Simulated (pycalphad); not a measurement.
Computed with pycalphad from the COST 507 light-alloy database (1999), at 1 atm. The data set is of 1999 and partly superseded. Amounts are mole fractions of atoms.

Problem. Compare equilibrium and Scheil-Gulliver solidification of Al-12.35Sn-0.64Zn (at.%).

Solution. Both start at the liquidus, 607 °C. In full equilibrium the last liquid goes at 224 °C (range 383 K), and at 207 °C the alloy holds fcc + bct (Sn). With no diffusion in the solid (Scheil-Gulliver, steps of 2 K) the liquid lasts to an invariant point at 197 °C (range 410 K), where the last 0.02 of it freezes; the solid then holds fcc 0.87, bct (Sn) 0.12, hcp (Zn) under 0.01.

```
last step ahead of the change, T (°C)  liquid left there  liquid composition there (at.%)    solids forming below it
-------------------------------------  -----------------  -------------------------------  -------------------------
607                                                 1.00                 12.3 Sn, 0.64 Zn                        fcc
224                                                 0.13                  95.4 Sn, 2.8 Zn             bct (Sn) + fcc
197                                                 0.02                 85.4 Sn, 13.4 Zn  bct (Sn) + fcc + hcp (Zn)
```
Solids once formed stay as they are in this model, so peritectic reactions do not proceed; the changes are located to one step.
